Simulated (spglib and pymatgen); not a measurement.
An unreduced description of a crystal follows.

```
DyZn5
1.0
    5.22875     0.00000     4.17600
    0.00000     0.00000    -4.17600
   -2.61437     4.52823    -4.17600
Dy Zn
1 5
Direct
  0.38424   0.38839   0.72074
  0.88424   0.88839   0.22074
  0.71757   0.05506   0.38741
  0.88424   0.38839   0.72074
  0.38424   0.38839   0.22074
  0.05091   0.72173   0.05407
```

Question: Reduce this cell to its standard setting and name the space group.

Answer: Hexagonal, point group 6/mmm, Pearson symbol hP6; the primitive cell holds 6 atoms. Sites, in one of the equivalent choices of origin:

Space group P6/mmm (No. 191); a = 5.229 Å, b = 5.229 Å, c = 4.176 Å, α = 90.00°, β = 90.00°, γ = 120.00°

```
atom  site  symmetry       x       y       z
----  ----  --------  ------  ------  ------
Dy      1a     6/mmm  0.0000  0.0000  0.0000
Zn      3g       mmm  0.5000  0.5000  0.5000
Zn      2c      -6m2  0.3333  0.6667  0.0000
```

Coordinates from mp-30627 of the Materials Project (computed, not measured). (spglib and pymatgen; tolerance 0.01 Å.)
